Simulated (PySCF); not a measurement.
Gas-phase reaction: VF5 + O → VOF3 + F2

Energies from PySCF (xtb for GFN2), thermal terms from the rigid-rotor harmonic-oscillator model, ideal gas at 1 bar. † marks an energy on the PBE0/def2-TZVP geometry and frequencies; other levels use their own. MP2 freezes the core. Open shells (unrestricted): O (multiplicity 3); the rest are closed-shell singlets. GFN2 has no spin-polarisation term. Spin-orbit splitting is ignored; it lowers the true energy and changes the entropy of O. B3LYP is the form with VWN-RPA correlation. MP2 isn't extrapolated to the basis-set limit.

| level | ΔH°(298 K), kJ |
|---|---|
| B3LYP/def2-TZVP† | 14 |
| GFN2-xTB | ? |
| MP2/def2-TZVPP† | -106 |
| PBE/def2-SVP | ? |
| PBE0/def2-SVP† | 5 |
| PBE0/def2-TZVP | 16 |
| r2SCAN/def2-TZVP† | ? |
| LDA/def2-TZVP† | -56 |
| ωB97X-V/def2-TZVP† | ? |

Task: Complete the blanks.

Result: 
- GFN2-xTB, ΔH°(298 K), kJ: -189
- PBE/def2-SVP, ΔH°(298 K), kJ: -28
- r2SCAN/def2-TZVP†, ΔH°(298 K), kJ: 39
- ωB97X-V/def2-TZVP†, ΔH°(298 K), kJ: 2
